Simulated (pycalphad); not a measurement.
All values are pycalphad results on the COST 507 light-alloy database (1999) (1 atm), not direct measurements. These are 1990s assessments: newer ones move some temperatures and phases. Diffusion is slow at the low end, where real alloys seldom reach equilibrium.

**Zn-0.7002Al (wt.%): equilibrium cooling sequence**

```tsv
T (°C)	phases above	phases below
413.4	liquid	hcp (Zn) + liquid
399.2	hcp (Zn) + liquid	hcp (Zn)
283.7	hcp (Zn)	fcc + hcp (Zn)
```

Changes were sought between steps of 20 K, so a narrower field can be missed.
